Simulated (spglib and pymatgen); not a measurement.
MnMoAs$_{2}$ in Pmn2₁

Space group Pmn2₁ (No. 31); a = 3.3966 Å, b = 5.8838 Å, c = 6.4124 Å, α = β = γ = 90.00°

```json
[
 {"atom": "Mn", "site": "2a", "symmetry": "m..", "x": "0.0000", "y": "0.7506", "z": "0.1908"},
 {"atom": "Mo", "site": "2a", "symmetry": "m..", "x": "0.0000", "y": "0.2556", "z": "0.3069"},
 {"atom": "As", "site": "2a", "symmetry": "m..", "x": "0.5000", "y": "0.0466", "z": "0.0755"},
 {"atom": "As", "site": "2a", "symmetry": "m..", "x": "0.0000", "y": "0.4410", "z": "0.9267"}
]
```

Decompose the zone-centre vibrations into irreducible representations and say which are IR or Raman active.

Point group mm2, 8 atoms in the primitive cell, 24 modes. Γ = 8A1 + 4A2 + 4B1 + 8B2. Acoustic: A1 + B1 + B2. IR active: 7A1 + 3B1 + 7B2. Raman active: 7A1 + 4A2 + 3B1 + 7B2. Silent: none. (Labels as in phonopy's character tables, standard setting.)

Coordinates from mp-1221596 of the Materials Project (computed, not measured). By spglib and pymatgen, symprec 0.01 Å.
